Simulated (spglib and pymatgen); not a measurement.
## Ba3FeO5 structure problem

```cif
data_Ba12Fe4O20
_chemical_formula_sum 'Ba12 Fe4 O20'
_space_group_name_H-M_alt 'Pnma'
_space_group_IT_number 62
_space_group_name_Hall '-P 2ac 2n'
_cell_length_a 10.48887
_cell_length_b 8.35687
_cell_length_c 7.28768
_cell_angle_alpha 90.000
_cell_angle_beta 90.000
_cell_angle_gamma 90.000
loop_
_atom_site_label
_atom_site_type_symbol
_atom_site_symmetry_multiplicity
_atom_site_Wyckoff_symbol
_atom_site_fract_x
_atom_site_fract_y
_atom_site_fract_z
_atom_site_occupancy
Ba1 Ba 4 c 0.02850 0.25000 0.87888 1
Ba2 Ba 8 d 0.18163 0.02487 0.42256 1
Fe1 Fe 4 c 0.40700 0.25000 0.19858 1
O1 O 4 c 0.21924 0.75000 0.16703 1
O2 O 4 c 0.00207 0.25000 0.50192 1
O3 O 8 d 0.43577 0.05607 0.28614 1
O4 O 4 c 0.23560 0.25000 0.15971 1
```

Problem. Compute the powder pattern for Cu Kα radiation (λ = 1.54184 Å).

Solution. Simulated powder pattern, Cu Kα, λ = 1.54184 Å (kinematic, ideal powder, no thermal factors, no anomalous dispersion; the 30 strongest lines at most, above 1 %, up to 2θ = 90°):

| 2θ (°) | I/Imax (%) | hkl |
|---|---|---|
| 23.45 | 17 | (211) |
| 25.88 | 47 | (102) |
| 26.01 | 66 | (121) |
| 27.29 | 100 | (220) |
| 28.04 | 71 | (112) |
| 28.31 | 99 | (301) |
| 29.97 | 44 | (221) |
| 32.61 | 21 | (022) |
| 33.74 | 72 | (122) |
| 35.55 | 21 | (131) |
| 35.68 | 30 | (321) |
| 36.41 | 44 | (401) |
| 36.95 | 19 | (222) |
| 38.02 | 18 | (411)+(103) |
| 40.94 | 20 | (203) |
| 41.71 | 14 | (132) |
| 42.41 | 16 | (213) |
| 43.31 | 39 | (040) |
| 46.58 | 26 | (223) |
| 48.70 | 22 | (332) |
| 49.80 | 13 | (033) |
| 50.25 | 33 | (521) |
| 50.87 | 17 | (104) |
| 51.27 | 18 | (403) |
| 52.55 | 26 | (341) |
| 56.11 | 12 | (423) |
| 57.83 | 14 | (441) |
| 67.60 | 14 | (702) |
| 68.80 | 12 | (125) |
| 83.76 | 13 | (742) |

The structure is the DFT-relaxed one (GGA, GGA+U or r2SCAN) of Materials Project entry mp-30093. Analysis: spglib and pymatgen, 0.01 Å.
